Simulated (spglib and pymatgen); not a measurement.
A powder of LaRh₃ is trigonal.

Simulated powder pattern, Mo Kα, λ = 0.71073 Å (kinematic, ideal powder, no thermal factors, no anomalous dispersion; the 18 strongest lines at most, above 1 %, up to 2θ = 45°):

| 2θ (°) | I/Imax (%) |
|---|---|
| 13.93 | 23 |
| 15.15 | 26 |
| 15.35 | 31 |
| 17.81 | 34 |
| 17.93 | 100 |
| 18.01 | 14 |
| 18.46 | 21 |
| 18.79 | 11 |
| 19.11 | 18 |
| 19.35 | 32 |
| 26.64 | 11 |
| 26.87 | 9.5 |
| 28.07 | 14 |
| 28.35 | 26 |
| 29.13 | 10 |
| 30.99 | 29 |
| 36.31 | 16 |
| 42.49 | 14 |

**Question.** What lattice and cell parameters give these lines?

**Answer.** Centring R, a = b = 5.3213 Å, c = 26.5863 Å, α = β = 90.00°, γ = 120.00°. Lines: 13.93° (1 0 -1 7), 15.15° (0 1 -1 8), 15.35° (1 1 -2 0), 17.81° (0 2 -2 1), 17.93° (1 1 -2 6), 18.01° (2 0 -2 2), 18.46° (0 0 0 12), 18.79° (0 2 -2 4), 19.11° (0 1 -1 11), 19.35° (2 0 -2 5), 26.64° (1 2 -3 8), 26.87° (0 2 -2 13), 28.07° (2 0 -2 14), 28.35° (0 3 -3 6)+(3 0 -3 6), 29.13° (1 2 -3 11), 30.99° (2 2 -4 0), 36.31° (2 2 -4 12), 42.49° (4 1 -5 6)+(1 4 -5 6). The structure behind the pattern has space group R-3m, hexagonal axes (No. 166); the lines alone need not fix it.

Structure: Materials Project mp-569100, relaxed with DFT. Worked out with spglib and pymatgen to 0.01 Å.
